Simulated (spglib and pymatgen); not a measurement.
**Mn₆Zn₂CN in P4/mmm**

Space group P4/mmm (No. 123); a = b = 3.8800 Å, c = 7.6036 Å, α = β = γ = 90.00°

```tsv
atom	site	symmetry	x	y	z
Mn	2g	4mm	0.0000	0.0000	0.2488
Mn	2f	mmm.	0.0000	0.5000	0.0000
Mn	2e	mmm.	0.0000	0.5000	0.5000
Zn	2h	4mm	0.5000	0.5000	0.2515
C	1b	4/mmm	0.0000	0.0000	0.5000
N	1a	4/mmm	0.0000	0.0000	0.0000
```

In the conventional cell, repeated periodically, the Mn atom at (0.0000, 0.0000, 0.2488) of the first cell is replaced by Sc; no atom relaxes.

Question: What space group results, and how do the sites split?

Answer: Tetragonal, point group 4mm (order 8, from 16), Pearson symbol tP10. (No energy is implied.) Sites in one of the equivalent settings:

Space group P4mm (No. 99); a = b = 3.8800 Å, c = 7.6036 Å, α = β = γ = 90.00°

| atom | site | symmetry | x | y | z |
|---|---|---|---|---|---|
| Sc | 1a | 4mm | 0.0000 | 0.0000 | 0.2488 |
| Mn | 1a | 4mm | 0.0000 | 0.0000 | 0.7512 |
| Mn | 2c | 2mm. | 0.0000 | 0.5000 | 0.0000 |
| Mn | 2c | 2mm. | 0.0000 | 0.5000 | 0.5000 |
| Zn | 1b | 4mm | 0.5000 | 0.5000 | 0.2515 |
| Zn | 1b | 4mm | 0.5000 | 0.5000 | 0.7485 |
| C | 1a | 4mm | 0.0000 | 0.0000 | 0.5000 |
| N | 1a | 4mm | 0.0000 | 0.0000 | 0.0000 |

Coordinates from mp-1221658 of the Materials Project (computed, not measured). Analysis: spglib and pymatgen, 0.01 Å.
